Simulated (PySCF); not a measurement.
Gas-phase reaction: Al₂H₆ + 2 C₄H₆ (butadiene) → 2 AlCH₃ + 2 C₃H₆ (propylene)

Computed with PySCF and rigid-rotor harmonic-oscillator thermochemistry at 1 bar. † marks an energy on the PBE0/def2-TZVP geometry and frequencies; other levels use their own. CCSD(T) freezes the core. All species are closed-shell singlets. Al₂H₆, AlCH₃: computed as isolated molecules; such fragments, hydroxides, amides, oligomers or adducts are transient or little studied in the gas. CCSD(T) isn't extrapolated to the basis-set limit; its ΔH°(298 K) is 67.0 kJ in def2-SVP and 58.6 kJ in def2-TZVPP. The harmonic model lacks anharmonicity and excited electronic states, which grow with temperature; levels with a mode under 35 cm⁻¹ are left out. Internal rotation in C₄H₆ (butadiene), C₃H₆ (propylene) is treated as a harmonic vibration of one conformer, which makes the entropy rough.

```json
[
 {"level": "CCSD(T)/def2-SVP†", "ΔE electronic, kJ": "30", "ΔH°(298 K), kJ": "67", "ΔS°(298 K), J/K": "181", "ΔG°(1600 K), kJ": "-191"},
 {"level": "HF/def2-TZVP†", "ΔE electronic, kJ": "26", "ΔH°(298 K), kJ": "63", "ΔS°(298 K), J/K": "181", "ΔG°(1600 K), kJ": "-195"},
 {"level": "PBE/def2-SVP", "ΔE electronic, kJ": "38", "ΔH°(298 K), kJ": "73", "ΔS°(298 K), J/K": "182", "ΔG°(1600 K), kJ": "-187"},
 {"level": "PBE/def2-TZVP†", "ΔE electronic, kJ": "22", "ΔH°(298 K), kJ": "58", "ΔS°(298 K), J/K": "181", "ΔG°(1600 K), kJ": "-199"},
 {"level": "PBE0/def2-QZVP†", "ΔE electronic, kJ": "14", "ΔH°(298 K), kJ": "51", "ΔS°(298 K), J/K": "181", "ΔG°(1600 K), kJ": "-206"},
 {"level": "PBE0/def2-TZVP", "ΔE electronic, kJ": "16", "ΔH°(298 K), kJ": "53", "ΔS°(298 K), J/K": "181", "ΔG°(1600 K), kJ": "-205"},
 {"level": "ωB97X-V/def2-TZVP†", "ΔE electronic, kJ": "36", "ΔH°(298 K), kJ": "72", "ΔS°(298 K), J/K": "181", "ΔG°(1600 K), kJ": "-185"}
]
```
ΔH° is lowest at PBE0/def2-QZVP† and highest at PBE/def2-SVP. No reference value is set beside these.
